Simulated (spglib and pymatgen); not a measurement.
**K₂VOF₄: a form to analyse**

Space group Pna2₁ (No. 33); a = 7.5545 Å, b = 11.6826 Å, c = 5.7608 Å, α = β = γ = 90.00°

```json
[
 {"atom": "K", "site": "4a", "symmetry": "1", "x": "0.1684", "y": "0.4115", "z": "0.2598"},
 {"atom": "K", "site": "4a", "symmetry": "1", "x": "0.0117", "y": "0.2250", "z": "0.7597"},
 {"atom": "V", "site": "4a", "symmetry": "1", "x": "0.1824", "y": "0.0654", "z": "0.2390"},
 {"atom": "O", "site": "4a", "symmetry": "1", "x": "0.3130", "y": "0.1132", "z": "0.0292"},
 {"atom": "F", "site": "4a", "symmetry": "1", "x": "0.2250", "y": "0.4086", "z": "0.7725"},
 {"atom": "F", "site": "4a", "symmetry": "1", "x": "0.0058", "y": "0.0001", "z": "0.5336"},
 {"atom": "F", "site": "4a", "symmetry": "1", "x": "0.0285", "y": "0.1958", "z": "0.2775"},
 {"atom": "F", "site": "4a", "symmetry": "1", "x": "0.1799", "y": "0.6112", "z": "0.0059"}
]
```

Question: Which reflections appear in the electron diffraction pattern down [010]?

Answer: one of each Friedel pair, out to 0.74 1/Å (kinematic intensities, thin crystal, no double diffraction; above 0.5 % of the strongest):

```
hkl     g (1/Å)  d (Å)  I (%)
------  -------  -----  -----
200       0.265  3.777    3.9
201       0.317  3.159     37
2 0 -1    0.317  3.159     37
002       0.347  2.880    100
400       0.529  1.889     14
401       0.557  1.795     15
4 0 -1    0.557  1.795     15
203       0.584  1.712     15
2 0 -3    0.584  1.712     15
402       0.633  1.579    2.5
4 0 -2    0.633  1.579    2.5
004       0.694  1.440     97
403       0.743  1.347     10
4 0 -3    0.743  1.347     10
204       0.743  1.346    1.5
2 0 -4    0.743  1.346    1.5
```

The structure is the DFT-relaxed one (GGA, GGA+U or r2SCAN) of Materials Project entry mp-1224276. By spglib and pymatgen, symprec 0.01 Å.
